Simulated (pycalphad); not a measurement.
Source of the numbers: pycalphad with the COST 507 light-alloy database (1999); pressure 1 atm. The database dates from 1999; later assessments differ in places, in temperatures and in the compounds included. Phase fractions are per mole of atoms. Diffusion is slow at the low end, where real alloys seldom reach equilibrium.

**Question.** Give the equilibrium state of Ti-41.9Ta (at.%) at 700 K.

**Answer.** 
```
T = 700.00 K, P = 101325 Pa, N = 1 mol of atoms
G = -30304 J/mol, H = 12493 J/mol, S = 61.14 J/(mol K)  (SER reference)
chemical potentials (J/mol): Ti -26870, Ta -35066
phase             fraction      x(Ti)      x(Ta)
BCC_A2              0.5048     0.1893     0.8107
HCP_A3              0.4952     0.9802     0.0198
```

**Question.** Give the equilibrium state of Ti-41.9Ta (at.%) at 2400 K.

**Answer.** LIQUID, fraction 0.885, with 40.0 Ta at.%; BCC_A2, fraction 0.115, with 56.3 Ta at.%.

BCC_A2 is bcc; HCP_A3 is hcp.
